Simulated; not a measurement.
Worked example: self-consistent single point of Y (P-3m1, 2 atoms in the cell) in the unnamed code.

Method of the run: PBE, PAW files (plane waves; the unnamed code).

```xyz
2
Lattice="1.8195 -3.1515 0.0000 1.8195 3.1515 0.0000 0.0000 0.0000 5.7128" Properties=species:S:1:pos:R:3 pbc="T T T"
Y      1.8195     1.0505     1.4782
Y      1.8195    -1.0505     4.2846
```

Reference input (self-consistent single point, DFT, PBE, plane waves, PAW files): basis.ecutwfc = 420 eV; kpoints.mp_grid.grid = 10 10 6; hamiltonian.xc = pbe; hamiltonian.pseudopotentials = {kind: paw} (the program's default PAW files); scf.occupations.method = gaussian; scf.occupations.width = 0.1 eV. This run's input differs from it in these lines:

Input for the unnamed code:
```diff
@@ -12,3 +12,3 @@
 kpoints:
-  mp_grid: { grid: [10, 10, 6] }
+  mp_grid: { grid: [8, 8, 5] }
 hamiltonian:
@@ -17,3 +17,3 @@
 scf:
-  occupations: { method: gaussian, width: 0.1 eV }
+  occupations: { method: gaussian, width: 0.3 eV }
 output:
```

Output (repeated stretches shortened):

```
SCF iter   1: F=—  HF=-7697.514510 eV  |F-HF|=—  |Δ(HF+E_count)|=         —  Δρ=1.39e-2  dr2=2.12e-1  ethr=3.10e-3  ⟨swp⟩=4.2  Hψ=2412  notcnv=0
all-band conjugate gradients solve this SCF's bands
preconditioner: auto → Kerker (q_TF=auto, 2.275 Å⁻¹)
SCF iter   2: F=—  HF=-7697.482407 eV  |F-HF|=—  |Δ(HF+E_count)|=   3.21e-2  Δρ=8.88e-3  dr2=8.59e-2  ethr=9.61e-4  ⟨swp⟩=1.0  Hψ=920  notcnv=0
SCF iter   3: F=—  HF=-7697.463153 eV  |F-HF|=—  |Δ(HF+E_count)|=   1.93e-2  Δρ=1.44e-3  dr2=1.42e-3  ethr=3.91e-4  ⟨swp⟩=2.9  Hψ=1070  notcnv=0
SCF iter   4: F=—  HF=-7697.463188 eV  |F-HF|=—  |Δ(HF+E_count)|=   3.46e-5  Δρ=2.39e-4  dr2=3.54e-5  ethr=6.46e-6  ⟨swp⟩=1.6  Hψ=725  notcnv=0
SCF iter   5: F=—  HF=-7697.463188 eV  |F-HF|=—  |Δ(HF+E_count)|=   5.23e-7  Δρ=5.17e-5  dr2=1.27e-6  ethr=1.61e-7  ⟨swp⟩=2.4  Hψ=1071  notcnv=0
SCF iter   6: F=-7697.463189 eV  HF=-7697.463189 eV  |F-HF|=1.29e-8  |Δ(HF+E_count)|=   3.81e-7  Δρ=9.84e-6  dr2=4.60e-8  ethr=4.55e-10  ⟨swp⟩=5.7  Hψ=2729  notcnv=0
SCF 1 converged in 6 iterations: F = -7697.463189 eV  dr2 = 4.60e-8
Free energy (F): -7697.463189 eV
Internal energy: -7697.292797 eV  (E = F + TS)
E sigma→0 (E₀):  -7697.377993 eV
Entropy (-TS):   -0.170392 eV (-85.196 meV/atom)
Fermi energy:    9.401886 eV
--- Forces (eV/Å), atoms counted from 1 ---
  atom   1  Y     -0.00000000     0.00000000    -0.17084747
  atom   2  Y      0.00000000     0.00000000     0.17084747
--- Stress (GPa, compression-positive) ---
        0.332808      -0.000000       0.000000
       -0.000000       0.332808       0.000000
        0.000000       0.000000       0.238615
  P = ⅓ Tr σ = 0.3014 GPa (3.014 kbar)
  The stress holds the Pulay correction. Without it, at fixed plane waves, as pw.x and ABINIT print it: P = 0.2962 GPa
```

The run converged in 6 iterations. Against the reference run the free energy drops by 37.0 meV/atom, the pressure goes from 0.11 to 0.30 GPa and the largest force goes from 0.181 to 0.171 eV/Å.

The starting cell has typed, rounded lattice constants, without a prior relaxation at this level. Its lattice was rescaled by up to half a per cent. One atom was moved a little off its site on purpose. The unnamed code's pressure includes its estimate of the finite-basis (Pulay) stress.
